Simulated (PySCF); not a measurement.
Gas-phase reaction: 2 SnCl₄ + 2 ClO → Sn₂O₂ + 5 Cl₂

Method: PySCF energies plus ideal-gas RRHO corrections (1 bar). † marks an energy on the PBE0/def2-TZVP geometry and frequencies; other levels use their own. Open shells (unrestricted): ClO (multiplicity 2, electronic degeneracy 4); the rest are closed-shell singlets. Spin-orbit splitting is ignored; it lowers the true energy and changes the entropy of ClO. B3LYP is the form with VWN-RPA correlation. Sn: scalar-relativistic def2 core potential, no spin-orbit coupling. Sn₂O₂: computed as isolated molecules; such fragments, hydroxides, amides, oligomers or adducts are transient or little studied in the gas. The harmonic model lacks anharmonicity and excited electronic states, which grow with temperature; levels with a mode under 35 cm⁻¹ are left out. Soft modes under 120 cm⁻¹ make the harmonic entropy rough for SnCl₄.

ΔH° and ΔS° at 298 K: B3LYP/def2-TZVP† 498 kJ, 238 J/K; M06-2X/def2-TZVP† 576 kJ, 238 J/K; PBE/def2-SVP 557 kJ, 241 J/K; PBE/def2-TZVP† 492 kJ, 238 J/K; PBE0/def2-QZVP† 554 kJ, 238 J/K.

Question: With the heat capacities included, give log10 K (1 bar) at 600, 800, 1400, 1600, 2000 K from B3LYP/def2-TZVP†, M06-2X/def2-TZVP†, PBE/def2-SVP, PBE/def2-TZVP†, PBE0/def2-QZVP†.

Answer: 
| T (K) | B3LYP/def2-TZVP† | M06-2X/def2-TZVP† | PBE/def2-SVP | PBE/def2-TZVP† | PBE0/def2-QZVP† |
|---|---|---|---|---|---|
| 600 | -31.2 | -38.0 | -36.1 | -30.6 | -36.0 |
| 800 | -20.5 | -25.6 | -24.1 | -20.1 | -24.2 |
| 1400 | -7.0 | -9.9 | -9.0 | -6.8 | -9.1 |
| 1600 | -4.8 | -7.4 | -6.5 | -4.6 | -6.6 |
| 2000 | -1.8 | -3.8 | -3.1 | -1.6 | -3.2 |
